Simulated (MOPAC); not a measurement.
A run for MOPAC: PM6 on CH6Si2 (SMILES C[Si][SiH3]), a point of a torsion scan.

```
PM6 1SCF PRECISE CHARGE=0 THREADS=1
CH6Si2

C      1.75256915 1    -0.01339511 1     0.06155782 1
Si     0.19038876 1     0.64003201 1    -0.86251110 1
Si    -1.05940685 1    -1.21305522 1    -1.38161992 1
H      2.32717398 1    -0.69423226 1    -0.56539845 1
H      2.41965469 1     0.79362590 1     0.35803850 1
H      1.47818758 1    -0.55511148 1     0.96601007 1
H     -0.82447038 1    -2.64954141 1    -1.14502951 1
H     -1.28558814 1    -1.13950090 1    -2.83836528 1
H     -2.38065689 1    -0.97741325 1    -0.76689967 1
```

Program output:

```
*******************************************************************************
 **                                                                           **
 **                              MOPAC v23.2.5                                **
 **                                                                           **
 *******************************************************************************
 ** MOPAC's Digital Object Identifier: https://doi.org/10.5281/zenodo.6511958 **
 **                                                                           **
 ** Please cite the open-source release paper for use of this MOPAC version:  **
 ** J. E. Moussa and J. J. P. Stewart (2026)                                  **
 ** MOPAC: An open-source semiempirical molecular orbital program             **
 ** J. Open Source Softw., 11(119), 8025, https://doi.org/10.21105/joss.08025 **
 *******************************************************************************

                              PM6 CALCULATION RESULTS

 *******************************************************************************
 *  PM6        - The PM6 Hamiltonian to be used
 *
 *
 *
 *                 CHARGE ON SYSTEM = 0
 *
 *
 *
 *  PRECISE    - TIGHTER CRITERIA TO BE USED
 *  1SCF       - DO 1 SCF AND THEN STOP
 *  THREADS=1  - MULTI-THREADING NOT USED
 *  T=         - A TIME OF 172800.0 SECONDS REQUESTED
 *  DUMP=N     - RESTART FILE WRITTEN EVERY 7200.0 SECONDS REQUESTED
 *******************************************************************************
PM6 1SCF PRECISE CHARGE=0 THREADS=1
 CH6Si2

   ATOM   CHEMICAL          X               Y               Z
  NUMBER   SYMBOL      (ANGSTROMS)     (ANGSTROMS)     (ANGSTROMS)

     1       C          1.75256915  *  -0.01339511  *   0.06155782  *
     2      Si          0.19038876  *   0.64003201  *  -0.86251110  *
     3      Si         -1.05940685  *  -1.21305522  *  -1.38161992  *
     4       H          2.32717398  *  -0.69423226  *  -0.56539845  *
     5       H          2.41965469  *   0.79362590  *   0.35803850  *
     6       H          1.47818758  *  -0.55511148  *   0.96601007  *
     7       H         -0.82447038  *  -2.64954141  *  -1.14502951  *
     8       H         -1.28558814  *  -1.13950090  *  -2.83836528  *
     9       H         -2.38065689  *  -0.97741325  *  -0.76689967  *



          CARTESIAN COORDINATES

    NO.       ATOM           X           Y           Z

     1         C          1.7526     -0.0134      0.0616
     2        Si          0.1904      0.6400     -0.8625
     3        Si         -1.0594     -1.2131     -1.3816
     4         H          2.3272     -0.6942     -0.5654
     5         H          2.4197      0.7936      0.3580
     6         H          1.4782     -0.5551      0.9660
     7         H         -0.8245     -2.6495     -1.1450
     8         H         -1.2856     -1.1395     -2.8384
     9         H         -2.3807     -0.9774     -0.7669

 General Reference for PM6:
 "Optimization of Parameters for Semiempirical Methods V: Modification of NDDO Approximations
 and Application to 70 Elements", J. J. P. Stewart, J. Mol. Mod., 13, 1173-1213 (2007)
 URL: https://link.springer.com/article/10.1007/s00894-007-0233-4

           Empirical Formula: C H6 Si2  =     9 atoms



      MOLECULAR POINT GROUP   :   Cs


      RHF CALCULATION, NO. OF DOUBLY OCCUPIED LEVELS = 9


 -------------------------------------------------------------------------------
 PM6 1SCF PRECISE CHARGE=0 THREADS=1
 CH6Si2



     1SCF WAS SPECIFIED, SO BFGS WAS NOT USED
     SCF FIELD WAS ACHIEVED


                              PM6 CALCULATION
                                                       MOPAC v23.2.5 Linux




          FINAL HEAT OF FORMATION =         63.51849 KCAL/MOL =     265.76136 KJ/MOL


          COSMO AREA              =        130.56 SQUARE ANGSTROMS
          COSMO VOLUME            =        125.92 CUBIC ANGSTROMS

          IONIZATION POTENTIAL    =          7.012536 EV
          HOMO LUMO ENERGIES (EV) =         -7.013 -2.037
          NO. OF FILLED LEVELS    =          9
          MOLECULAR WEIGHT        =         74.2294         POINT GROUP:  Cs

          MOLECULAR DIMENSIONS (Angstroms)

            Atom       Atom       Distance
            H     8    H     5     5.26144
            H     9    H     4     3.12088
            H     7   Si     2     2.69470


          SCF CALCULATIONS        =          1





   ATOM   CHEMICAL          X               Y               Z
  NUMBER   SYMBOL      (ANGSTROMS)     (ANGSTROMS)     (ANGSTROMS)

     1       C          1.75256915  *  -0.01339511  *   0.06155782  *
     2      Si          0.19038876  *   0.64003201  *  -0.86251110  *
     3      Si         -1.05940685  *  -1.21305522  *  -1.38161992  *
     4       H          2.32717398  *  -0.69423226  *  -0.56539845  *
     5       H          2.41965469  *   0.79362590  *   0.35803850  *
     6       H          1.47818758  *  -0.55511148  *   0.96601007  *
     7       H         -0.82447038  *  -2.64954141  *  -1.14502951  *
     8       H         -1.28558814  *  -1.13950090  *  -2.83836528  *
     9       H         -2.38065689  *  -0.97741325  *  -0.76689967  *

                             CARTESIAN COORDINATES

   1    C        1.752569150    -0.013395110     0.061557820
   2   Si        0.190388760     0.640032010    -0.862511100
   3   Si       -1.059406850    -1.213055220    -1.381619920
   4    H        2.327173980    -0.694232260    -0.565398450
   5    H        2.419654690     0.793625900     0.358038500
   6    H        1.478187580    -0.555111480     0.966010070
   7    H       -0.824470380    -2.649541410    -1.145029510
   8    H       -1.285588140    -1.139500900    -2.838365280
   9    H       -2.380656890    -0.977413250    -0.766899670


           Empirical Formula: C H6 Si2  =     9 atoms



      MOLECULAR POINT GROUP   :   Cs


                  EIGENVALUES
 -25.05275 -19.78283 -14.97193 -14.00376 -13.96697 -11.67200 -11.60253  -9.86093
  -7.01254  -2.03675  -0.62878  -0.16812   0.63927   0.81249   1.37015   1.55593
   1.77174   2.37392   2.67653   2.68927   2.98294   3.64641   4.08208   4.69397
   4.78582   5.71928   5.80486   6.98869


              NET ATOMIC CHARGES AND DIPOLE CONTRIBUTIONS

  ATOM NO.   TYPE          CHARGE      No. of ELECS.   s-Pop       p-Pop       d-Pop
    1          C          -0.793733        4.7937     1.08320     3.71053
    2         Si           0.245659        3.7543     1.74961     1.81390     0.19083
    3         Si           0.028559        3.9714     1.25727     2.28908     0.42509
    4          H           0.195243        0.8048     0.80476
    5          H           0.195843        0.8042     0.80416
    6          H           0.195334        0.8047     0.80467
    7          H          -0.034377        1.0344     1.03438
    8          H          -0.016292        1.0163     1.01629
    9          H          -0.016236        1.0162     1.01624
 DIPOLE           X         Y         Z       TOTAL
 POINT-CHG.    -0.334     0.817    -0.258     0.920
 HYBRID         1.515    -1.325     0.945     2.224
 SUM            1.181    -0.508     0.687     1.457


          ATOMIC ORBITAL ELECTRON POPULATIONS

     Atom    s        px        py        pz      x^2-y^2     xz        z^2       yz        xy
    1  C   1.08320   1.27483   1.22019   1.21551
    2 Si   1.74961   0.48739   1.11498   0.21153   0.03150   0.04412   0.01901   0.02120   0.07499
    3 Si   1.25727   0.77445   0.76141   0.75321   0.14038   0.06135   0.14946   0.02062   0.05329
    4  H   0.80476
    5  H   0.80416
    6  H   0.80467
    7  H   1.03438
    8  H   1.01629
    9  H   1.01624

 **********************
 *                    *
 * JOB ENDED NORMALLY *
 *                    *
 **********************




 == MOPAC DONE ==
```

The run finished.

Cost: around 0.03 core-seconds (rough).
